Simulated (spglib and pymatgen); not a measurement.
An unreduced description of a crystal follows.

```cif
data_H6Eu2Mg
_chemical_formula_sum 'Eu2 H6 Mg1'
_space_group_name_H-M_alt 'P 1'
_space_group_IT_number 1
_cell_length_a 5.65985
_cell_length_b 5.65984
_cell_length_c 7.05922
_cell_angle_alpha 113.633
_cell_angle_beta 143.299
_cell_angle_gamma 60.000
loop_
_space_group_symop_operation_xyz
  'x, y, z'
loop_
_atom_site_label
_atom_site_type_symbol
_atom_site_fract_x
_atom_site_fract_y
_atom_site_fract_z
_atom_site_occupancy
Eu1 Eu 0.41284 0.53920 0.70889 1
Eu2 Eu 0.59791 0.20586 0.22729 1
H1 H 0.40840 0.05122 0.72849 1
H2 H 0.06629 0.22991 0.20769 1
H3 H 0.60236 0.69384 0.20769 1
H4 H 0.06629 0.69384 0.20769 1
H5 H 0.94447 0.51515 0.72849 1
H6 H 0.94447 0.05122 0.72849 1
Mg1 Mg 0.00538 0.87253 0.96809 1
```

Q: Reduce this cell to its standard setting and name the space group.

A: Trigonal, point group -3m, Pearson symbol hP9; the primitive cell holds 9 atoms. Sites, in one of the equivalent choices of origin:

Space group P-3m1 (No. 164); a = b = 5.6598 Å, c = 4.2189 Å, α = β = 90.00°, γ = 120.00°

```tsv
atom	site	symmetry	x	y	z
Eu	2d	3m.	0.6667	0.3333	0.2592
Mg	1a	-3m.	0.0000	0.0000	0.0000
H	6i	.m.	0.1787	0.3574	0.2396
```

Structure: Materials Project mp-644292, relaxed with DFT. Worked out with spglib and pymatgen to 0.01 Å.
